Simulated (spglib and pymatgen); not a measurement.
Li4TiCrO6: one structure

Li4TiCrO6: monoclinic, a = 5.0568 Å, b = 8.7874 Å, c = 5.1184 Å, α = 90.00°, β = 109.21°, γ = 90.00°.

Problem. Give the spacings of the planes (132) and (210) and the angle between them.

Solution. d(132) = 1.604 Å, d(210) = 2.304 Å, angle between normals 47.3°; both lie in the zone [-2 4 -5].

Problem. Give the spacings of the planes (2 -1 1) and (0 -1 2) and the angle between them.

Solution. d(2 -1 1) = 1.863 Å, d(0 -1 2) = 2.330 Å, angle between normals 47.5°; both lie in the zone [-1 -4 -2].

Problem. Compute d for (3 -1 0) and (201) and their interplanar angle.

Solution. d(3 -1 0) = 1.566 Å, d(201) = 1.906 Å, angle between normals 24.0°; both lie in the zone [-1 -3 2].

The structure is the DFT-relaxed one (GGA, GGA+U or r2SCAN) of Materials Project entry mp-754105. Worked out with spglib and pymatgen to 0.01 Å.
